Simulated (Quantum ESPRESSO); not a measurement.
```
Cs2InYBr6
1.0
    0.00000     5.99214     5.99214
    5.99214     0.00000     5.99214
    5.99214     5.99214     0.00000
Cs Y In Br
2 1 1 6
Cartesian
  8.98821   8.98821   8.98821
  2.99607   2.99607   2.99607
  0.00000   0.00000   0.00000
  5.99214   5.99214   5.99214
  2.80372   5.99214   5.99214
  9.18056   5.99214   5.99214
  5.99214   2.80372   5.99214
  5.99214   9.18056   5.99214
  5.99214   5.99214   2.80372
  5.99214   5.99214   9.18056
```
Geometry: a computed entry of the Materials Project; it was not checked against measured cells. It is Cs2YInBr6 in Fm-3m; whether this form has been observed was not checked. Stability against distortions was not tested. The run has no spin polarisation.

A lattice sum over point charges, one formal value an element (Cs +1, Y +3, In +1, Br -1), with no Sternheimer factor, costs far less than a self-consistent run. Taken along the main axis of each site's self-consistent tensor, it gives:

```csv
site,"V along that axis, point charges (a.u.)"
"Br (atoms 5, 6, 7, 8, 9, 10)",0.035
```

How do the values of the PAW reconstruction of the field gradient on a scalar-relativistic PBE ground state (a modified build of Quantum ESPRESSO, JTH datasets) compare?


```json
[
 {"site": "Br", "Vzz, PAW (a.u.)": "1.160", "PAW over point charges": "33"}
]
```
  Cores are frozen. Against all-electron runs on small test molecules, this scheme's |Vzz| missed by −5 % on Br.
